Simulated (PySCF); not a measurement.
Gas-phase reaction: I₂ + 4 C₂H₃ (vinyl) → 2 CH₃I + 2 C₃H₃ (propargyl)

Energies from PySCF (xtb for GFN2), thermal terms from the rigid-rotor harmonic-oscillator model, ideal gas at 1 bar. † marks an energy on the PBE0/def2-TZVP geometry and frequencies; other levels use their own. Open shells (unrestricted): C₂H₃ (vinyl) (multiplicity 2), C₃H₃ (propargyl) (multiplicity 2); the rest are closed-shell singlets. GFN2 has no spin-polarisation term. I: scalar-relativistic def2 core potential, no spin-orbit coupling.

PBE0/def2-TZVP gives ΔH°(298 K) = -516 kJ.

### Question
What do PBE0/def2-SVP†, PBE/def2-TZVP†, GFN2-xTB give?

### Answer
PBE0/def2-SVP†: -522 kJ; PBE/def2-TZVP†: -521 kJ; GFN2-xTB: -633 kJ. For scale, ΔH°(298 K) is -516 kJ at this level, -531 kJ at ωB97M-V/def2-TZVP†, and runs from -633 to -495 kJ over the 13 levels computed († marks an energy on the PBE0/def2-TZVP geometry).
